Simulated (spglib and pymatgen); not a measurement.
## KCaF₃ structure problem

```cif
data_Ca4F12K4
_chemical_formula_sum 'K4 Ca4 F12'
_space_group_name_H-M_alt 'P21/m'
_space_group_IT_number 11
_space_group_name_Hall '-P 2yb'
_cell_length_a 6.22474
_cell_length_b 8.87410
_cell_length_c 6.27265
_cell_angle_alpha 90.000
_cell_angle_beta 90.392
_cell_angle_gamma 90.000
loop_
_space_group_symop_operation_xyz
  'x, y, z'
  '-x, -y, -z'
  '-x, y+1/2, -z'
  'x, -y+1/2, z'
loop_
_atom_site_label
_atom_site_type_symbol
_atom_site_symmetry_multiplicity
_atom_site_Wyckoff_symbol
_atom_site_fract_x
_atom_site_fract_y
_atom_site_fract_z
_atom_site_occupancy
K1 K 2 e 0.00040 0.25000 0.46980 1
K2 K 2 e 0.49730 0.75000 0.02450 1
Ca1 Ca 2 a 0.00000 0.00000 0.00000 1
Ca2 Ca 2 d 0.50000 0.50000 0.50000 1
F1 F 2 e 0.06470 0.25000 0.03810 1
F2 F 2 e 0.43100 0.25000 0.49670 1
F3 F 4 f 0.69980 0.02320 0.20080 1
F4 F 4 f 0.20240 0.54240 0.29730 1
```

Task: Which lines does a powder of this crystal give with neutron radiation (λ = 1.5401 Å)?

Result: Simulated powder pattern, neutron, λ = 1.5401 Å (kinematic, ideal powder, no thermal factors, coherent scattering alone; the 30 strongest lines at most, above 1 %, up to 2θ = 90°):

| 2θ (°) | d (Å) | I/Imax (%) | hkl |
|---|---|---|---|
| 19.99 | 4.437 | 24 | (020) |
| 20.00 | 4.433 | 23 | (-1 0 1) |
| 20.14 | 4.403 | 17 | (101) |
| 33.50 | 2.672 | 40 | (130) |
| 33.60 | 2.664 | 15 | (112) |
| 33.74 | 2.653 | 18 | (211) |
| 35.00 | 2.561 | 82 | (022) |
| 35.18 | 2.548 | 64 | (220) |
| 38.02 | 2.364 | 19 | (122) |
| 40.62 | 2.219 | 92 | (040) |
| 40.65 | 2.217 | 83 | (-2 0 2) |
| 40.95 | 2.202 | 64 | (202) |
| 45.74 | 1.981 | 16 | (141) |
| 50.46 | 1.807 | 22 | (123)+(240) |
| 50.55 | 1.804 | 20 | (-3 2 1) |
| 50.74 | 1.797 | 25 | (321) |
| 58.82 | 1.568 | 100 | (-2 4 2)+(004) |
| 59.04 | 1.563 | 47 | (242) |
| 61.76 | 1.500 | 16 | (-1 5 2)+(-2 3 3) |
| 61.87 | 1.498 | 23 | (152) |
| 62.08 | 1.493 | 17 | (233) |
| 62.23 | 1.490 | 17 | (332) |
| 62.72 | 1.480 | 18 | (-1 4 3) |
| 64.63 | 1.441 | 17 | (-1 2 4) |
| 65.07 | 1.432 | 19 | (-4 2 1) |
| 65.28 | 1.428 | 17 | (421) |
| 69.63 | 1.349 | 20 | (350) |
| 73.93 | 1.281 | 33 | (044) |
| 74.38 | 1.274 | 16 | (440) |
| 76.62 | 1.242 | 23 | (170)+(015) |

Coordinates from mp-643749 of the Materials Project (computed, not measured). (spglib and pymatgen; tolerance 0.01 Å.)
